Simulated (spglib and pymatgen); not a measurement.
Space group Pm-3m (No. 221); a = 6.3892 Å, b = 6.3892 Å, c = 6.3892 Å, α = 90.00°, β = 90.00°, γ = 90.00°

```json
[
 {"atom": "Y", "site": "3c", "symmetry": "4/mm.m", "x": "0.0000", "y": "0.5000", "z": "0.5000"},
 {"atom": "Ga", "site": "1b", "symmetry": "m-3m", "x": "0.5000", "y": "0.5000", "z": "0.5000"},
 {"atom": "Ga", "site": "8g", "symmetry": ".3m", "x": "0.2083", "y": "0.2083", "z": "0.2083"},
 {"atom": "Ru", "site": "3d", "symmetry": "4/mm.m", "x": "0.0000", "y": "0.0000", "z": "0.5000"}
]
```

Question: Compute the powder pattern for Cu Kα radiation (λ = 1.54184 Å).

Answer: Simulated powder pattern, Cu Kα, λ = 1.54184 Å (kinematic, ideal powder, no thermal factors, no anomalous dispersion; the 30 strongest lines at most, above 1 %, up to 2θ = 90°):

| 2θ (°) | d (Å) | I/Imax (%) | hkl |
|---|---|---|---|
| 13.86 | 6.389 | 4.9 | (100) |
| 19.65 | 4.518 | 3.5 | (110) |
| 24.13 | 3.689 | 2.3 | (111) |
| 27.93 | 3.195 | 2.4 | (200) |
| 31.30 | 2.857 | 12 | (210) |
| 34.38 | 2.608 | 6.0 | (211) |
| 39.91 | 2.259 | 100 | (220) |
| 42.44 | 2.130 | 8.4 | (300)+(221) |
| 44.86 | 2.020 | 6.2 | (310) |
| 47.18 | 1.926 | 1.9 | (311) |
| 49.41 | 1.844 | 2.2 | (222) |
| 51.58 | 1.772 | 7.0 | (320) |
| 57.72 | 1.597 | 12 | (400) |
| 59.67 | 1.550 | 6.9 | (322)+(410) |
| 61.58 | 1.506 | 1.1 | (330)+(411) |
| 65.31 | 1.429 | 6.0 | (420) |
| 67.14 | 1.394 | 1.1 | (421) |
| 68.94 | 1.362 | 4.4 | (332) |
| 72.47 | 1.304 | 21 | (422) |
| 74.21 | 1.278 | 3.4 | (430)+(500) |
| 75.94 | 1.253 | 1.5 | (431)+(510) |
| 81.05 | 1.186 | 6.5 | (520)+(432) |
| 82.73 | 1.167 | 2.4 | (521) |
| 86.09 | 1.129 | 5.6 | (440) |
| 87.76 | 1.112 | 2.1 | (522)+(441) |
| 89.43 | 1.096 | 4.3 | (530)+(433) |

The structure is the DFT-relaxed one (GGA, GGA+U or r2SCAN) of Materials Project entry mp-1104503. Worked out with spglib and pymatgen to 0.01 Å.
